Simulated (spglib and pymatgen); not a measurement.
Space group Fm-3m (No. 225); a = b = c = 8.979 Å, α = β = γ = 90.00°

```csv
atom,site,symmetry,x,y,z
Rb,8c,-43m,0.2500,0.2500,0.2500
Na,4a,m-3m,0.0000,0.0000,0.0000
Ho,4b,m-3m,0.5000,0.5000,0.5000
F,24e,4m.m,0.0000,0.0000,0.2583
```

Q: List all atoms of the conventional cell.

A: 40 atoms, in fractional coordinates:

```
atom       x       y       z
----  ------  ------  ------
Rb    0.2500  0.2500  0.2500
Rb    0.2500  0.2500  0.7500
Rb    0.2500  0.7500  0.2500
Rb    0.2500  0.7500  0.7500
Rb    0.7500  0.2500  0.2500
Rb    0.7500  0.2500  0.7500
Rb    0.7500  0.7500  0.2500
Rb    0.7500  0.7500  0.7500
Na    0.0000  0.0000  0.0000
Na    0.0000  0.5000  0.5000
Na    0.5000  0.0000  0.5000
Na    0.5000  0.5000  0.0000
Ho    0.0000  0.0000  0.5000
Ho    0.0000  0.5000  0.0000
Ho    0.5000  0.0000  0.0000
Ho    0.5000  0.5000  0.5000
F     0.0000  0.0000  0.2583
F     0.0000  0.0000  0.7417
F     0.0000  0.2417  0.5000
F     0.0000  0.2583  0.0000
F     0.0000  0.5000  0.2417
F     0.0000  0.5000  0.7583
F     0.0000  0.7417  0.0000
F     0.0000  0.7583  0.5000
F     0.2417  0.0000  0.5000
F     0.2417  0.5000  0.0000
F     0.2583  0.0000  0.0000
F     0.2583  0.5000  0.5000
F     0.5000  0.0000  0.2417
F     0.5000  0.0000  0.7583
F     0.5000  0.2417  0.0000
F     0.5000  0.2583  0.5000
F     0.5000  0.5000  0.2583
F     0.5000  0.5000  0.7417
F     0.5000  0.7417  0.5000
F     0.5000  0.7583  0.0000
F     0.7417  0.0000  0.0000
F     0.7417  0.5000  0.5000
F     0.7583  0.0000  0.5000
F     0.7583  0.5000  0.0000
```

The structure is the DFT-relaxed one (GGA, GGA+U or r2SCAN) of Materials Project entry mp-15317. By spglib and pymatgen, symprec 0.01 Å.
